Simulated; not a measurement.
Input and output of a self-consistent single point for a (110) slab of AlN (cut from a parent of space group no. 216; 12 atoms in the cell) (unnamed code).

Method of the run: PBEsol, default PAW files made with PBE (plane waves; the unnamed code).

```
AlN
1.0
    4.40190     0.00000     0.00000
    0.00000     3.11261     0.00000
    0.00000     0.00000    21.78149
Al N
6 6
Direct
  0.00000   0.75000   0.39282
  0.50000   0.25000   0.32137
  0.00000   0.75000   0.53573
  0.50000   0.25000   0.46427
  0.00000   0.75000   0.67863
  0.50000   0.25000   0.60718
  0.25000   0.75000   0.32137
  0.75000   0.25000   0.39282
  0.25000   0.75000   0.46427
  0.75000   0.25000   0.53573
  0.25000   0.75000   0.60718
  0.75000   0.25000   0.67863
```

Reference input (self-consistent single point, DFT, PBEsol, plane waves, default PAW files made with PBE): basis.ecutwfc = 420 eV; kpoints.mp_grid.grid = 5 7 1; hamiltonian.xc = pbesol; hamiltonian.pseudopotentials = {kind: paw} (the program's default PAW files); scf.occupations.method = fermi_dirac; scf.occupations.width = 0.05 eV. This run's input differs from it in these lines:

Input for the unnamed code:
```diff
@@ -22,3 +22,3 @@
 kpoints:
-  mp_grid: { grid: [5, 7, 1] }
+  mp_grid: { grid: [8, 11, 1] }
 hamiltonian:
```

The program printed (abridged):

```
SCF iter   1: F=—  HF=-5430.390289 eV  |F-HF|=—  |Δ(HF+E_count)|=         —  Δρ=6.98e-3  dr2=1.43e-1  ethr=1.77e-3  ⟨swp⟩=9.0  Hψ=6526  notcnv=0  defer=38
all-band conjugate gradients solve this SCF's bands
preconditioner: auto → Resta (q_TF=auto, 2.012 Å⁻¹)
SCF iter   2: F=—  HF=-5430.356141 eV  |F-HF|=—  |Δ(HF+E_count)|=   3.41e-2  Δρ=2.06e-3  dr2=1.22e-2  ethr=2.97e-4  ⟨swp⟩=2.3  Hψ=2085  notcnv=0  defer=151
   [... lines left out ...]
SCF iter   5: F=—  HF=-5430.354768 eV  |F-HF|=—  |Δ(HF+E_count)|=   2.40e-5  Δρ=9.68e-5  dr2=2.63e-5  ethr=1.15e-6  ⟨swp⟩=2.7  Hψ=1697  notcnv=0  defer=151
SCF iter   6: F=—  HF=-5430.354693 eV  |F-HF|=—  |Δ(HF+E_count)|=   7.56e-5  Δρ=2.77e-5  dr2=1.97e-6  ethr=5.48e-8  ⟨swp⟩=2.1  Hψ=1587  notcnv=0  defer=151
SCF iter   7: F=—  HF=-5430.354695 eV  |F-HF|=—  |Δ(HF+E_count)|=   2.83e-6  Δρ=1.54e-5  dr2=7.37e-7  ethr=4.11e-9  ⟨swp⟩=2.0  Hψ=1651  notcnv=0  defer=151
SCF iter   8: F=-5430.354695 eV  HF=-5430.354695 eV  |F-HF|=1.68e-8  |Δ(HF+E_count)|=   6.54e-8  Δρ=2.67e-6  dr2=2.66e-8  ethr=2.08e-10  ⟨swp⟩=17.9  Hψ=7481  notcnv=0
SCF 1 converged in 8 iterations: F = -5430.354695 eV  dr2 = 2.66e-8
Free energy (F): -5430.354695 eV
Internal energy: -5430.354695 eV  (E = F + TS)
E sigma→0 (E₀):  -5430.354695 eV
Entropy (-TS):   -0.000000 eV (-0.000 meV/atom)
Fermi energy:    1.053502 eV
--- Forces (eV/Å), atoms counted from 1 ---
  atom   1  Al     0.48851954     0.00000000    -0.65693605
  atom   2  Al    -2.56639320    -0.00000000     1.81311846
  atom   3  Al    -0.19937991     0.00000000    -0.00061714
  atom   4  Al    -0.19937991     0.00000000     0.00061714
  atom   5  Al    -2.56639320    -0.00000000    -1.81311846
  atom   6  Al     0.48851954     0.00000000     0.65693605
  atom   7  N      1.83656704     0.00000000    -0.53130681
  atom   8  N      0.43497169     0.00000000    -0.51417293
  atom   9  N      0.00569791    -0.00000000     0.29563828
   [... lines left out ...]
  atom  12  N      1.83656704     0.00000000     0.53130681
--- Stress (GPa, compression-positive) ---
       -5.193427      -0.000000       0.000000
       -0.000000      -3.093409      -0.000000
        0.000000      -0.000000      -2.668689
  P = ⅓ Tr σ = -3.6518 GPa (-36.518 kbar)
  The stress holds the Pulay correction. Without it, at fixed plane waves, as pw.x and ABINIT print it: P = -3.8710 GPa
```

The run converged in 8 iterations. Against the reference run the free energy hardly moves (within 1 meV/atom), the largest force moves little (3.144 to 3.142 eV/Å) and the gap on the mesh goes from 1.410 to 1.397 eV.

The starting cell has typed, rounded lattice constants, without a prior relaxation at this level. The slab is cut from that crystal, and its faces are unrelaxed. Its lattice was rescaled by up to half a per cent. Spin polarisation is off, though cut faces can carry moments; a gap of a slab can lie between surface states. Forces in this geometry exceed 1 eV/Å.
